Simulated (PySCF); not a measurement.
Gas-phase reaction: MoO2Cl2 + 3 O = MoO3 + 2 ClO

Computed with PySCF (xtb for GFN2) and rigid-rotor harmonic-oscillator thermochemistry at 1 bar. S°(298 K) at PBE0/def2-TZVP differs from the NASA 1993 table for MoO3 (+7 J/mol/K); whether the harmonic model or the table's entry is off was not settled. † marks an energy on the PBE0/def2-TZVP geometry and frequencies; other levels use their own. Open shells (unrestricted): O (multiplicity 3, electronic degeneracy 9), ClO (multiplicity 2, electronic degeneracy 4); the rest are closed-shell singlets. GFN2 has no spin-polarisation term. Spin-orbit splitting is ignored; it lowers the true energy and changes the entropy of O, ClO. B3LYP is the form with VWN-RPA correlation. Mo: scalar-relativistic def2 core potential, no spin-orbit coupling. The harmonic model lacks anharmonicity and excited electronic states, which grow with temperature; levels with a mode under 35 cm⁻¹ are left out. Strong static correlation: MoO3. Soft modes under 120 cm⁻¹ make the harmonic entropy rough for MoO2Cl2.

| level | ΔE electronic, kJ | ΔH°(298 K), kJ | ΔS°(298 K), J/K | ΔG°(2500 K), kJ |
|---|---|---|---|---|
| B3LYP/def2-TZVP† | -285 | -281 | -86 | -7 |
| GFN2-xTB | -1121 | -1118 | -90 | -837 |
| M06-2X/def2-TZVP† | -236 | -233 | -86 | 42 |
| PBE/def2-SVP | -374 | -371 | -87 | -95 |
| PBE/def2-TZVP† | -419 | -415 | -86 | -141 |
| PBE0/def2-QZVP† | -268 | -264 | -86 | 10 |
| PBE0/def2-SVP† | -205 | -201 | -86 | 74 |
| PBE0/def2-TZVP | -263 | -259 | -86 | 16 |
| r2SCAN/def2-TZVP† | -291 | -288 | -86 | -13 |
| ωB97M-V/def2-TZVP† | -256 | -252 | -86 | 22 |
| ωB97X-V/def2-TZVP† | -264 | -261 | -86 | 14 |
ΔH° is lowest at GFN2-xTB and highest at PBE0/def2-SVP†. No reference value is set beside these.
